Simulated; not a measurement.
Breaking the Si1–F2 bond in SiF (multiplicity 2 held). Energies count from the point at 1.619 Å.


R- and RO- levels are restricted; in cc, def2 and unpolarised 6-31G sets they are followed outwards from rest. U- levels take the lowest unrestricted solution at each point, which mixes spins at long bonds. Curves can end on different states.

Frozen-core correlation.

Run with Gaussian orbitals. Each number belongs to the level named beside it.

Energies in kJ/mol.

```tsv
R (Å)	RO-MP2/cc-pV(D+d)Z	U-MP2/cc-pV(D+d)Z	RO-SCS-MP2/cc-pV(D+d)Z	U-SCS-MP2/cc-pV(D+d)Z	U-CCSD/cc-pV(D+d)Z	U-CCSD(T)/cc-pV(D+d)Z
1.295	342	342	342	342	340	343
1.457	71	71	71	71	70	71
1.619	0	0	0	0	0	0
1.781	19	19	19	19	19	17
1.943	77	77	76	76	77	73
2.185	187	186	184	184	185	178
2.428	293	330	289	328	287	282
2.833	438	486	431	476	416	415
3.238	545	513	535	501	470	477
3.723	632	523	620	509	487	496
4.371	694	526	676	512	490	499
5.180	706	527	679	513	491	500
6.475	642	527	595	513	491	500
```

Doubts at one or more of the structures used: a restricted determinant that unrestricted orbitals would lower (RO-MP2/cc-pV(D+d)Z, RO-SCS-MP2/cc-pV(D+d)Z); a spin-contaminated determinant (U-MP2/cc-pV(D+d)Z, U-SCS-MP2/cc-pV(D+d)Z, U-CCSD/cc-pV(D+d)Z, U-CCSD(T)/cc-pV(D+d)Z); other coupled-cluster roots lie near (U-CCSD/cc-pV(D+d)Z, U-CCSD(T)/cc-pV(D+d)Z); T1 above 0.05 (U-CCSD/cc-pV(D+d)Z, U-CCSD(T)/cc-pV(D+d)Z).
